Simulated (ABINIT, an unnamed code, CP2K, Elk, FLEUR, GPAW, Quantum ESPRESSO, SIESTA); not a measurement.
Ca2Si (Fm-3m, 3 atoms in the cell) computed with different codes at matched settings

Self-consistent single point, at a second geometry (lattice scaled by 0.98). First geometry:

```yaml
crystal:
  lattice:
    - [0.00000, 3.58523, 3.58523]
    - [3.58523, 0.00000, 3.58523]
    - [3.58523, 3.58523, 0.00000]
  atoms:
    - { symbol: Ca, position: [0.75000, 0.75000, 0.75000] }
    - { symbol: Ca, position: [0.25000, 0.25000, 0.25000] }
    - { symbol: Si, position: [0.00000, 0.00000, 0.00000] }
```

Shared settings, as the unnamed code writes them: kpoints.mp_grid.grid = 8 8 8; scf.occupations.method = fixed. Potentials and cutoffs stand in the table.

```tsv
code	model	ΔF from the first geometry (meV/atom)	pressure (GPa)	gap on the mesh (eV)	cutoff
ABINIT	PBEsol, PAW (JTH v2.0 PBE PAW, files made for PBE)	-1.0	1.08	0.429	20 Ha
CP2K	PBEsol, GPW, DZVP-MOLOPT-SR-GTH basis, GTH-PBE potentials (GTH_POTENTIALS)	12.2	2.43	0.421	grid 500 Ry
FLEUR	PBEsol, all-electron FLAPW (FLEUR), scalar-relativistic valence	-0.8	–	0.427	Kmax 3.8 1/bohr
unnamed code	PBEsol, default PAW files made with PBE	-1.1	1.13	0.426	420 eV
SIESTA	GGA PBEsol, numerical atomic orbitals TZP, PseudoDojo PBEsol standard norm-conserving potentials (rewritten from UPF to PSML)	64.1	7.40	0.450	grid 350 Ry
Quantum ESPRESSO	PBEsol, GBRV 1.5 ultrasoft (PBESOL) pseudopotentials	-1.3	1.11	0.427	40 Ry
Elk	PBEsol, all-electron FP-LAPW, Elk's shipped species files, APW+lo basis with extra local orbitals	-0.2	–	0.424	rgkmax 8
GPAW	PBEsol, GPAW PAW datasets PBEsol (made by gpaw-setup)	1.1	1.32	0.436	600 eV
```

A dash marks a value that a program does not give, or that is left out as unsure.

Gaps are read on the mesh.

The spread over the programs that give each value: ΔF from the first geometry within 65.4 meV/atom; pressure within 6.32 GPa; gap on the mesh within 0.029 eV.

CP2K and SIESTA use small atom-centred bases, whose incompleteness enters pressures, forces and empty levels differently from a plane-wave cutoff. FLEUR and Elk treat all electrons, but the usual bases taken here (sphere radii, linearisation, local orbitals, empty states) were not tested for convergence, so the values are no reference for the others. The unnamed code's pressure is given at a fixed set of plane waves, as the other plane-wave codes print theirs. In the pressure, CP2K (by 1.32) and SIESTA (by 6.29) lie more than 1 GPa from the median of the plane-wave programs.

The starting cell comes from a database of computed structures (which also holds hypothetical and non-ambient phases and stackings), without a prior relaxation at this level. For this run, on top of that: lattice scaled by 0.98.

Keys are those of the unnamed code.
